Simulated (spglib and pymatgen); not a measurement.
Gd4InIr structure problem

```yaml
crystal:
  lattice:
    - [0.00000, 6.91664, 6.91664]
    - [6.91664, 0.00000, 6.91664]
    - [6.91664, 6.91664, 0.00000]
  atoms:
    - { symbol: Gd, position: [0.56072, 0.93928, 0.56072] }
    - { symbol: Gd, position: [0.93928, 0.56072, 0.93928] }
    - { symbol: Gd, position: [0.56072, 0.93928, 0.93928] }
    - { symbol: Gd, position: [0.93928, 0.56072, 0.56072] }
    - { symbol: Gd, position: [0.93928, 0.93928, 0.56072] }
    - { symbol: Gd, position: [0.56072, 0.56072, 0.93928] }
    - { symbol: Gd, position: [0.19098, 0.80902, 0.19098] }
    - { symbol: Gd, position: [0.80902, 0.19098, 0.80902] }
    - { symbol: Gd, position: [0.19098, 0.80902, 0.80902] }
    - { symbol: Gd, position: [0.80902, 0.19098, 0.19098] }
    - { symbol: Gd, position: [0.80902, 0.80902, 0.19098] }
    - { symbol: Gd, position: [0.19098, 0.19098, 0.80902] }
    - { symbol: Gd, position: [0.34838, 0.34838, 0.34838] }
    - { symbol: Gd, position: [0.95486, 0.34838, 0.34838] }
    - { symbol: Gd, position: [0.34838, 0.95486, 0.34838] }
    - { symbol: Gd, position: [0.34838, 0.34838, 0.95486] }
    - { symbol: In, position: [0.58231, 0.58231, 0.58231] }
    - { symbol: In, position: [0.25307, 0.58231, 0.58231] }
    - { symbol: In, position: [0.58231, 0.25307, 0.58231] }
    - { symbol: In, position: [0.58231, 0.58231, 0.25307] }
    - { symbol: Ir, position: [0.14092, 0.14092, 0.14092] }
    - { symbol: Ir, position: [0.57724, 0.14092, 0.14092] }
    - { symbol: Ir, position: [0.14092, 0.57724, 0.14092] }
    - { symbol: Ir, position: [0.14092, 0.14092, 0.57724] }
```

**Question.** Convert this structure to an XYZ file.

**Answer.** 
```xyz
24
Lattice="0.0000 6.9166 6.9166 6.9166 0.0000 6.9166 6.9166 6.9166 0.0000" Properties=species:S:1:pos:R:3 pbc="T T T"
Gd    10.3750     7.7566    10.3750
Gd    10.3750    12.9933    10.3750
Gd    12.9933    10.3750    10.3750
Gd     7.7566    10.3750    10.3750
Gd    10.3750    10.3750    12.9933
Gd    10.3750    10.3750     7.7566
Gd     6.9166     2.6419     6.9166
Gd     6.9166    11.1914     6.9166
Gd    11.1914     6.9166     6.9166
Gd     2.6419     6.9166     6.9166
Gd     6.9166     6.9166    11.1914
Gd     6.9166     6.9166     2.6419
Gd     4.8192     4.8192     4.8192
Gd     4.8192     9.0140     9.0140
Gd     9.0140     4.8192     9.0140
Gd     9.0140     9.0140     4.8192
In     8.0553     8.0553     8.0553
In     8.0553     5.7780     5.7780
In     5.7780     8.0553     5.7780
In     5.7780     5.7780     8.0553
Ir     1.9494     1.9494     1.9494
Ir     1.9494     4.9673     4.9673
Ir     4.9673     1.9494     4.9673
Ir     4.9673     4.9673     1.9494
```

Structure: Materials Project mp-1192794, relaxed with DFT. Worked out with spglib and pymatgen to 0.01 Å.
